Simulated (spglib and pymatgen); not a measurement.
**Li(FeP)₂: one structure**

The cell below is in an arbitrary setting: basis, origin, orientation and order of atoms are not standard.

```yaml
crystal:
  lattice:
    - [-1.20120, -3.17408, 1.62369]
    - [-0.74438, 0.68578, 5.14851]
    - [-6.83469, -5.18885, -10.84114]
  atoms:
    - { symbol: Fe, position: [0.83328, 0.83502, 0.41944] }
    - { symbol: Fe, position: [0.83328, 0.58502, 0.66944] }
    - { symbol: Fe, position: [0.83328, 0.33502, 0.91944] }
    - { symbol: Fe, position: [0.83328, 0.08502, 0.16944] }
    - { symbol: Li, position: [0.33328, 0.96002, 0.29444] }
    - { symbol: Li, position: [0.33328, 0.46002, 0.79444] }
    - { symbol: P, position: [0.33328, 0.27330, 0.98117] }
    - { symbol: P, position: [0.33328, 0.77330, 0.48117] }
    - { symbol: P, position: [0.33328, 0.14675, 0.10772] }
    - { symbol: P, position: [0.33328, 0.64675, 0.60772] }
```

Task: Reduce this cell to its standard setting and name the space group.

Result: Tetragonal, point group 4/mmm, Pearson symbol tI10; the primitive cell holds 5 atoms. Sites, in one of the equivalent choices of origin:

Space group I4/mmm (No. 139); a = b = 3.762 Å, c = 9.045 Å, α = β = γ = 90.00°

```
atom  site  symmetry       x       y       z
----  ----  --------  ------  ------  ------
Li      2a     4/mmm  0.0000  0.0000  0.0000
Fe      4d      -4m2  0.0000  0.5000  0.2500
P       4e       4mm  0.0000  0.0000  0.3734
```

The structure is the DFT-relaxed one (GGA, GGA+U or r2SCAN) of Materials Project entry mp-758741. (spglib and pymatgen; tolerance 0.01 Å.)
